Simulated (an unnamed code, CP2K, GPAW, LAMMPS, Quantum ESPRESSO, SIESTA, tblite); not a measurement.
**A faulty CP2K run on aqueous K+ and formate, 19.3 mol of salt per kg of water on h-BN at 360 K (173 atoms)**

Program: CP2K 2026.2, a calculation on a cell of 32 B, 32 N, 39 O, 8 C, 54 H and 8 K, 10.1 Å³ an atom.

input.inp

```
&GLOBAL
  PROJECT cell
  RUN_TYPE ENERGY_FORCE
  PRINT_LEVEL LOW
&END GLOBAL
&FORCE_EVAL
  METHOD QS
  STRESS_TENSOR ANALYTICAL
  &DFT
    BASIS_SET_FILE_NAME BASIS_MOLOPT
    POTENTIAL_FILE_NAME GTH_POTENTIALS
    &MGRID
      CUTOFF 600
      REL_CUTOFF 50
      NGRIDS 5
    &END MGRID
    &QS
      EPS_DEFAULT 1.0E-04
    &END QS
    &SCF
      SCF_GUESS ATOMIC
      EPS_SCF 1.0E-06
      MAX_SCF 25
      ADDED_MOS 21
      &DIAGONALIZATION
        ALGORITHM STANDARD
      &END DIAGONALIZATION
      &SMEAR ON
        METHOD FERMI_DIRAC
        ELECTRONIC_TEMPERATURE [K] 580
      &END SMEAR
      &MIXING
        METHOD BROYDEN_MIXING
        ALPHA 0.3
        NBROYDEN 8
      &END MIXING
      &PRINT
        &RESTART OFF
        &END RESTART
      &END PRINT
    &END SCF
    &XC
      &XC_FUNCTIONAL PBE
      &END XC_FUNCTIONAL
    &END XC
    &PRINT
      &MULLIKEN ON
      &END MULLIKEN
      &HIRSHFELD ON
        SHAPE_FUNCTION DENSITY
      &END HIRSHFELD
      &MO ON
        EIGENVALUES T
        OCCUPATION_NUMBERS T
        MO_INDEX_RANGE 313 336
        &EACH
          QS_SCF 0
        &END EACH
        ADD_LAST NUMERIC
      &END MO
    &END PRINT
  &END DFT
  &SUBSYS
    &CELL
      A 10.00000 0.00000 0.00000
      B 0.00000 8.66025 0.00000
      C 0.00000 0.00000 20.08816
    &END CELL
    &COORD
      B 0.00000 0.00000 0.00000
      N 1.25000 0.72166 0.00000
      B 1.25000 2.16506 0.00000
      N 0.00000 2.88681 0.00000
      B 0.00000 4.33012 0.00000
      N 1.25000 5.05178 0.00000
      B 1.25000 6.49519 0.00000
      N 0.00000 7.21693 0.00000
      B 2.50000 0.00000 0.00000
      N 3.75000 0.72166 0.00000
[... 159 atom lines left out ...]
      K 7.74570 7.91495 16.10930
      K 9.87440 3.44210 13.64549
      K 6.28510 5.29730 7.75122
      K 3.25570 4.50307 11.12040
    &END COORD
    &KIND B
      BASIS_SET DZVP-MOLOPT-SR-GTH-q3
      POTENTIAL GTH-PBE-q3
    &END KIND
    &KIND N
      BASIS_SET DZVP-MOLOPT-SR-GTH-q5
      POTENTIAL GTH-PBE-q5
    &END KIND
    &KIND O
      BASIS_SET DZVP-MOLOPT-SR-GTH-q6
      POTENTIAL GTH-PBE-q6
    &END KIND
    &KIND C
      BASIS_SET DZVP-MOLOPT-SR-GTH-q4
      POTENTIAL GTH-PBE-q4
    &END KIND
    &KIND H
      BASIS_SET DZVP-MOLOPT-SR-GTH-q1
      POTENTIAL GTH-PBE-q1
    &END KIND
    &KIND K
      BASIS_SET DZVP-MOLOPT-SR-GTH-q9
      POTENTIAL GTH-PBE-q9
    &END KIND
  &END SUBSYS
  &PRINT
    &FORCES ON
    &END FORCES
    &STRESS_TENSOR ON
    &END STRESS_TENSOR
  &END PRINT
&END FORCE_EVAL
```

Launch:

```
OMP_NUM_THREADS=1 mpirun -np 4 cp2k.psmp -i input.inp > output.txt
```

What it wrote:

```text
CP2K| version string:                                       CP2K version 2026.2
 CP2K| Input file name                                                 input.inp
 GLOBAL| Basis set file name                                        BASIS_MOLOPT
 GLOBAL| Potential file name                                      GTH_POTENTIALS
 GLOBAL| Run type                                                   ENERGY_FORCE
 GLOBAL| Total number of message passing processes                             4
 GLOBAL| Number of threads for this process                                    1
 TOTAL NUMBERS AND MAXIMUM NUMBERS
  Total number of            - Atomic kinds:                                   6
                             - Atoms:                                        173
                             - Shell sets:                                   173
                             - Shells:                                       765
                             - Primitive Cartesian functions:                841
                             - Cartesian basis functions:                   1944
                             - Spherical basis functions:                   1825
  Maximum angular momentum of- Orbital basis functions:                        2
                             - Local part of the GTH pseudopotential:          2
                             - Non-local part of the GTH pseudopotential:      3
 SCF PARAMETERS         Density guess:                                    ATOMIC
                        max_scf:                                              25
                        eps_scf:                                        1.00E-06
                        added MOs                                        21    0
                        Mixing method:                            BROYDEN_MIXING
                                                charge density mixing in g-space
                        Smear method:                                FERMI_DIRAC
                        Electronic temperature [K]:                        580.0
                        Electronic temperature [a.u.]:                  1.84E-03
                        Accuracy threshold:                             1.00E-10
 *   ___                                                                       *
 *  /   \                                                                      *
 * [ABORT]                                                                     *
 *  \___/    Cholesky decompose failed: the matrix is not positive definite or *
 *    |                              ill-conditioned.                          *
 *  O/|                                                                        *
 * /| |                                                                        *
```

It took 1.6 s on 4 MPI ranks of Arm Neoverse V1, shared host; peak memory 1.8 GiB.

Banners, paths, timers and routine set-up lines are dropped from the logs unmarked, and long logs keep their key lines alone; longer cuts are marked.

Why should this run not be trusted?

Integrals screened far too loosely: EPS_DEFAULT 0.0001.

The run ended with an error.

[Also dropped from logs without a mark: logging warnings of Python, and SIESTA's first energy breakdown and zero terms.]

[Logs are printed without paths, hosts, clocks, repeated set-up lines and the standing remarks that a program may print on its own settings, such as how far it seeks lower states.]

[Hosts, paths, dates, database ids (printed as entryN), source tags and the programs' standing remarks are cut or masked in the printed files.]

[This study's Quantum ESPRESSO runs used version 7.5.]
